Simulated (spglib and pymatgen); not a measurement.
Space group R3, hexagonal axes (No. 146); a = 5.2458 Å, b = 5.2458 Å, c = 14.0547 Å, α = 90.00°, β = 90.00°, γ = 120.00°

| atom | site | symmetry | x | y | z |
|---|---|---|---|---|---|
| Li | 3a | 3. | 0.0000 | 0.0000 | 0.7235 |
| Li | 3a | 3. | 0.0000 | 0.0000 | 0.2126 |
| Zr | 3a | 3. | 0.0000 | 0.0000 | 0.9991 |
| Te | 3a | 3. | 0.0000 | 0.0000 | 0.5037 |
| O | 9b | 1 | 0.0428 | 0.3378 | 0.0967 |
| O | 9b | 1 | 0.0280 | 0.6450 | 0.2563 |

**Question.** State what symmetry allows for the dielectric, piezoelectric and elastic tensors.

**Answer.** 
| Item | Value |
|---|---|
| Point group | 3 |
| Centre of inversion | no |
| Chiral (Sohncke) group | yes |
| Spontaneous polarisation | allowed, components z |
| Dielectric tensor | 2 independent; non-zero ε11, ε22, ε33 |
| Piezoelectric tensor | 6 independent; non-zero d11, d12, d14, d15, d16, d21, d22, d24, d25, d26, d31, d32, d33 |
| Elastic tensor | 7 independent; non-zero C11, C12, C13, C14, C15, C22, C23, C24, C25, C33, C44, C46, C55, C56, C66 |

(Cartesian frame: a along x, b in the xy plane; Voigt indices.)

The structure is the DFT-relaxed one (GGA, GGA+U or r2SCAN) of Materials Project entry mp-6782. By spglib and pymatgen, symprec 0.01 Å.
